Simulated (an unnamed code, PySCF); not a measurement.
C4H14AlN, charge -1, doublet, at the geometry of the source list (a state made from the parent by changing its charge; the spin is typed, not shown lowest) (in this run its highest filled SCF level lies above zero, so its values depend strongly on the basis, on diffuse functions most of all). Base run: PySCF with BLYP/STO-3G.

PySCF was given this input:
```python
from pyscf import gto, scf, dft

mol = gto.Mole()
mol.atom = '''
    Al    1.578500   -0.202800    1.167400
    H     1.396400   -1.762000    1.324800
    H     2.866200    0.321800    0.425300
    H     1.032600    0.747700    2.295400
    C    -1.730700   -0.327000    1.152600
    C    -1.060700   -0.660700   -0.170300
    N     0.204800    0.049600   -0.360000
    C     0.862800   -0.465900   -1.552400
    C     0.015000    1.484600   -0.483500
    H    -0.984700   -0.369500    1.945000
    H    -2.184800    0.659900    1.142300
    H    -2.508500   -1.055800    1.361900
    H    -0.823500   -1.727400   -0.176100
    H    -1.738200   -0.450800   -1.011800
    H     1.098900   -1.519500   -1.399500
    H     1.798600    0.069600   -1.706900
    H     0.230700   -0.358800   -2.441200
    H    -0.616700    1.740100   -1.342500
    H    -0.430600    1.874000    0.429500
    H     0.994000    1.952900   -0.599900
'''
mol.basis = 'sto-3g'
mol.charge = -1
mol.spin = 1
mol.verbose = 3
mol.build()

mf = dft.UKS(mol)
mf.xc = 'blyp'
mf.kernel()
```

The same geometry, method and basis name were run in the unnamed code and PySCF, at each program's defaults and at the settings that a row names. The base is PySCF at its defaults. Differences at the defaults can come from grids, fitting, cores and function types together.

```
code and settings                                                               ΔE vs base (µEh)  basis functions      E (Eh)  SCF cycles
------------------------------------------------------------------------------  ----------------  ---------------  ----------  ----------
PySCF, defaults (exact integrals, its default grid, spherical functions)                     0.0               48  -451.93289          14
unnamed code, defaults (factorised integrals, its default grid, spherical functions)             -17.5               48  -451.93291           -
PySCF, density fitting with def2-universal-jkfit                                           -2503               48  -451.93540          14
PySCF, fine grid                                                                           -13.6               48  -451.93291          14
unnamed code, high accuracy                                                                      -15.3               48  -451.93291           -
```

Open shells are given as the SCF converged; they aren't shown to be the lowest states, and a large step between rows can be another state.
